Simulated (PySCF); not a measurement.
Gas-phase reaction: 2 SnF4 + O2 ⇌ 2 SnO + 4 F2

Computed with PySCF and rigid-rotor harmonic-oscillator thermochemistry at 1 bar. † marks an energy on the PBE0/def2-TZVP geometry and frequencies. CCSD(T) freezes the core. Open shells (unrestricted): O2 (multiplicity 3); the rest are closed-shell singlets. Sn: scalar-relativistic def2 core potential, no spin-orbit coupling. CCSD(T) isn't extrapolated to the basis-set limit. Warning, large T1 diagnostic: SnO (CCSD(T)/def2-TZVPP†).

ωB97X-V/def2-TZVP† gives ΔH°(298 K) = 2268 kJ.

**Question.** What do PBE0/def2-SVP†, BLYP/def2-TZVP†, CCSD(T)/def2-TZVPP† give?

**Answer.** PBE0/def2-SVP†: 2135 kJ; BLYP/def2-TZVP†: 1998 kJ; CCSD(T)/def2-TZVPP†: 2161 kJ. For scale, ΔH°(298 K) is 2268 kJ at this level, 2228 kJ at ωB97M-V/def2-TZVP†, and runs from 1141 to 2567 kJ over the 18 levels computed.
